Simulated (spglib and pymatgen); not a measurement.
## LaAu in Pnma

Space group Pnma (No. 62); a = 7.651 Å, b = 4.894 Å, c = 5.885 Å, α = β = γ = 90.00°

```json
[
 {"atom": "La", "site": "4c", "symmetry": ".m.", "x": "0.1878", "y": "0.2500", "z": "0.6470"},
 {"atom": "Au", "site": "4c", "symmetry": ".m.", "x": "0.0399", "y": "0.2500", "z": "0.1513"}
]
```

Problem. Expand the sites to the full conventional cell.

Solution. 8 atoms, in fractional coordinates:

```tsv
atom	x	y	z
La	0.1878	0.2500	0.6470
La	0.3122	0.7500	0.1470
La	0.6878	0.2500	0.8530
La	0.8122	0.7500	0.3530
Au	0.0399	0.2500	0.1513
Au	0.4601	0.7500	0.6513
Au	0.5399	0.2500	0.3487
Au	0.9601	0.7500	0.8487
```

The structure is the DFT-relaxed one (GGA, GGA+U or r2SCAN) of Materials Project entry mp-1025399. By spglib and pymatgen, symprec 0.01 Å.
